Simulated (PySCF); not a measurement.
Gas-phase reaction: B₃O₃H₃ + 2 NF₃ ⇌ 3 BF₂OH + 2 N

Energies from PySCF, thermal terms from the rigid-rotor harmonic-oscillator model, ideal gas at 1 bar. † marks an energy on the PBE0/def2-TZVP geometry and frequencies; other levels use their own. 6-31G* has spherical d functions here. Open shells (unrestricted): N (multiplicity 4); the rest are closed-shell singlets. B3LYP is the form with VWN-RPA correlation. BF₂OH: computed as isolated molecules; such fragments, hydroxides, amides, oligomers or adducts are transient or little studied in the gas.

r2SCAN/def2-TZVP† gives ΔH°(298 K) = -826 kJ.

What do B3LYP/6-31G*, B3LYP/def2-TZVP†, ωB97M-V/def2-TZVP† give?

B3LYP/6-31G*: -758 kJ; B3LYP/def2-TZVP†: -838 kJ; ωB97M-V/def2-TZVP†: -832 kJ. For scale, ΔH°(298 K) is -826 kJ at this level, -832 kJ at ωB97M-V/def2-TZVP†, and runs from -1536 to 387 kJ over the 20 levels computed.
